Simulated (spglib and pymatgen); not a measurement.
# ErSiNi3: one structure

```cif
data_Er2Ni6Si2
_chemical_formula_sum 'Er2 Si2 Ni6'
_space_group_name_H-M_alt 'I4mm'
_space_group_IT_number 107
_space_group_name_Hall 'I 4 -2'
_cell_length_a 3.78378
_cell_length_b 3.78378
_cell_length_c 10.08180
_cell_angle_alpha 90.000
_cell_angle_beta 90.000
_cell_angle_gamma 90.000
loop_
_atom_site_label
_atom_site_type_symbol
_atom_site_symmetry_multiplicity
_atom_site_Wyckoff_symbol
_atom_site_fract_x
_atom_site_fract_y
_atom_site_fract_z
_atom_site_occupancy
Er1 Er 2 a 0.00000 0.00000 0.01153 1
Si1 Si 2 a 0.00000 0.00000 0.37959 1
Ni1 Ni 4 b 0.00000 0.50000 0.25356 1
Ni2 Ni 2 a 0.00000 0.00000 0.60176 1
```

Problem. List the strongest reflections for Cu Kα radiation (λ = 1.54184 Å).

Solution. Simulated powder pattern, Cu Kα, λ = 1.54184 Å (kinematic, ideal powder, no thermal factors, no anomalous dispersion; the 30 strongest lines at most, above 1 %, up to 2θ = 90°):

```csv
2θ (°),I/Imax (%),hkl
17.59,8.4,(002)
25.14,24,(101)
33.49,12,(110)
35.62,15,(004)
35.73,48,(103)
38.08,100,(112)
48.09,37,(200)
49.70,3.0,(114)
51.35,25,(105)
51.60,2.5,(202)
55.03,6.4,(211)
61.26,12,(204)
61.34,20,(213)
65.61,11,(116)
69.88,5.7,(107)
70.38,11,(220)
72.99,17,(215)
75.43,3.3,(008)
76.05,1.3,(301)
80.23,2.1,(310)
81.45,5.3,(224)
81.52,4.4,(303)
82.93,20,(312)
89.32,6.2,(217)
```

Coordinates from mp-1225459 of the Materials Project (computed, not measured). Worked out with spglib and pymatgen to 0.01 Å.
